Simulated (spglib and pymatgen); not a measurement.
# Rb$_{2}$S$_{3}$ in Cmc2₁

```cif
data_Rb8S12
_chemical_formula_sum 'Rb8 S12'
_space_group_name_H-M_alt 'Cmc21'
_space_group_IT_number 36
_space_group_name_Hall 'C 2c -2'
_cell_length_a 7.47073
_cell_length_b 10.59708
_cell_length_c 7.74631
_cell_angle_alpha 90.000
_cell_angle_beta 90.000
_cell_angle_gamma 90.000
loop_
_space_group_symop_operation_xyz
  'x, y, z'
  '-x, -y, z+1/2'
  '-x, y, z'
  'x, -y, z+1/2'
  'x+1/2, y+1/2, z'
  '-x+1/2, -y+1/2, z+1/2'
  '-x+1/2, y+1/2, z'
  'x+1/2, -y+1/2, z+1/2'
loop_
_atom_site_label
_atom_site_type_symbol
_atom_site_symmetry_multiplicity
_atom_site_Wyckoff_symbol
_atom_site_fract_x
_atom_site_fract_y
_atom_site_fract_z
_atom_site_occupancy
Rb1 Rb 4 a 0.00000 0.42162 0.19048 1
Rb2 Rb 4 a 0.00000 0.10641 0.96115 1
S1 S 8 b 0.22461 0.15828 0.34731 1
S2 S 4 a 0.00000 0.20046 0.49634 1
```

Question: What layers does a cut along (001) meet, and what is the surface unit cell?

Answer: Surface mesh 6.483 Å × 6.483 Å, angle 109.6°, area 39.58 Å². The stacking repeats (up to a lateral shift) every 7.746 Å. Layers (atoms within 0.1 Å grouped), per mesh:

| layer | height (Å) | atoms | gap to next (Å) |
|---|---|---|---|
| 1 | 0.00 | Rb | 1.21 |
| 2 | 1.21 | S2 | 0.88 |
| 3 | 2.10 | Rb | 0.27 |
| 4 | 2.37 | S | 1.50 |
| 5 | 3.87 | Rb | 1.21 |
| 6 | 5.09 | S2 | 0.88 |
| 7 | 5.97 | Rb | 0.27 |
| 8 | 6.24 | S | 1.50 |

The structure is the DFT-relaxed one (GGA, GGA+U or r2SCAN) of Materials Project entry mp-7446. By spglib and pymatgen, symprec 0.01 Å.
